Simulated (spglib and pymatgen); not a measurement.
K2Sn2Hg3S8: a form to analyse

An unreduced description of a crystal follows.

```
CELL_PARAMETERS angstrom
     20.04598     5.01478    -4.45949
      0.00000     5.01478     4.45949
     20.04598    -5.01478    -4.45949
ATOMIC_POSITIONS crystal
  Hg 0.37551 0.14958 0.89212
  Hg 0.25181 0.22318 0.76282
  Hg 0.87551 0.14358 0.38612
  Hg 0.45471 0.64358 0.30692
  Hg 0.95471 0.64958 0.81292
  Hg 0.75181 0.72318 0.76282
  K  0.40791 0.38088 0.48902
  K  0.90791 0.11628 0.72442
  K  0.82031 0.61628 0.31202
  K  0.32031 0.88088 0.07662
  S  0.44071 0.44908 0.20202
  S  0.47161 0.44168 0.77592
  S  0.52761 0.74928 0.01992
  S  0.96511 0.94908 0.17762
  S  0.94071 0.69288 0.94582
  S  0.97161 0.47588 0.31012
  S  0.36581 0.95718 0.78182
  S  0.53681 0.69118 0.34482
  S  0.04641 0.97588 0.73532
  S  0.98281 0.68348 0.49892
  S  0.02761 0.18348 0.95412
  S  0.48281 0.24928 0.56472
  S  0.54641 0.94168 0.20112
  S  0.86581 0.19118 0.51582
  S  0.03681 0.45718 0.61082
  S  0.46511 0.19288 0.92142
  Sn 0.81861 0.88018 0.56002
  Sn 0.89201 0.38018 0.98662
  Sn 0.39201 0.15218 0.25862
  Sn 0.31861 0.65218 0.83202
```

Reduce this cell to its standard setting and name the space group.

Orthorhombic, point group mm2, Pearson symbol oS60; the primitive cell holds 30 atoms. Sites, in one of the equivalent choices of origin:

Space group Aea2 (No. 41); a = 20.0460 Å, b = 10.0296 Å, c = 8.9190 Å, α = 90.00°, β = 90.00°, γ = 90.00°

| atom | site | symmetry | x | y | z |
|---|---|---|---|---|---|
| K | 8b | 1 | 0.1177 | 0.2938 | 0.1533 |
| Sn | 8b | 1 | 0.3640 | 0.2867 | 0.1621 |
| Hg | 8b | 1 | 0.2470 | 0.0396 | 0.3523 |
| Hg | 4a | ..2 | 0.0000 | 0.0000 | 0.0156 |
| S | 8b | 1 | 0.3670 | 0.0855 | 0.3161 |
| S | 8b | 1 | 0.3719 | 0.4878 | 0.3145 |
| S | 8b | 1 | 0.4671 | 0.2724 | 0.0122 |
| S | 8b | 1 | 0.2671 | 0.2874 | 0.0084 |

Coordinates from mp-18115 of the Materials Project (computed, not measured). Worked out with spglib and pymatgen to 0.01 Å.
